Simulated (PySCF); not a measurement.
Gas-phase reaction: 2 SnF2 + CF3 → 2 SnF3 + CF

Computed with PySCF and rigid-rotor harmonic-oscillator thermochemistry at 1 bar. † marks an energy on the PBE0/def2-TZVP geometry and frequencies. CCSD(T) freezes the core. Open shells (unrestricted): CF3 (multiplicity 2), SnF3 (multiplicity 2), CF (multiplicity 2); the rest are closed-shell singlets. Spin-orbit splitting is ignored; it lowers the true energy and changes the entropy of CF. Sn: scalar-relativistic def2 core potential, no spin-orbit coupling. SnF3: computed as isolated molecules; such fragments, hydroxides, amides, oligomers or adducts are transient or little studied in the gas. CCSD(T) isn't extrapolated to the basis-set limit.

CCSD(T)/def2-SVP† gives ΔH°(298 K) = 387 kJ.

Q: What do r2SCAN/def2-TZVP†, PBE0/def2-SVP†, CCSD(T)/def2-TZVPP† give?

A: r2SCAN/def2-TZVP†: 366 kJ; PBE0/def2-SVP†: 449 kJ; CCSD(T)/def2-TZVPP†: 364 kJ. For scale, ΔH°(298 K) is 387 kJ at this level, 367 kJ at ωB97M-V/def2-TZVP†, and runs from 283 to 458 kJ over the 17 levels computed.
